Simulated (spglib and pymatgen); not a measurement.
Space group C2/m (No. 12); a = 13.821 Å, b = 2.934 Å, c = 9.766 Å, α = γ = 90.00°, β = 134.24°

```csv
atom,site,symmetry,x,y,z
Rb,2b,2/m,0.0000,0.5000,0.0000
Mn,4i,m,0.3500,0.0000,0.5168
Mn,4i,m,0.1638,0.0000,0.8164
O,4i,m,0.4584,0.0000,0.2851
O,4i,m,0.1575,0.0000,0.3588
O,4i,m,0.1580,0.0000,0.6165
O,4i,m,0.2073,0.0000,0.0556
```

Q: List all atoms of the conventional cell.

A: 26 atoms, in fractional coordinates:

```csv
atom,x,y,z
Rb,0.0000,0.5000,0.0000
Rb,0.5000,0.0000,0.0000
Mn,0.1500,0.5000,0.4832
Mn,0.3500,0.0000,0.5168
Mn,0.6500,0.0000,0.4832
Mn,0.8500,0.5000,0.5168
Mn,0.1638,0.0000,0.8164
Mn,0.3362,0.5000,0.1836
Mn,0.6638,0.5000,0.8164
Mn,0.8362,0.0000,0.1836
O,0.0417,0.5000,0.7149
O,0.4583,0.0000,0.2851
O,0.5417,0.0000,0.7149
O,0.9583,0.5000,0.2851
O,0.1575,0.0000,0.3588
O,0.3425,0.5000,0.6412
O,0.6575,0.5000,0.3588
O,0.8425,0.0000,0.6412
O,0.1580,0.0000,0.6165
O,0.3420,0.5000,0.3835
O,0.6580,0.5000,0.6165
O,0.8420,0.0000,0.3835
O,0.2073,0.0000,0.0556
O,0.2927,0.5000,0.9444
O,0.7073,0.5000,0.0556
O,0.7927,0.0000,0.9444
```

Structure: Materials Project mp-752932, relaxed with DFT. Analysis: spglib and pymatgen, 0.01 Å.
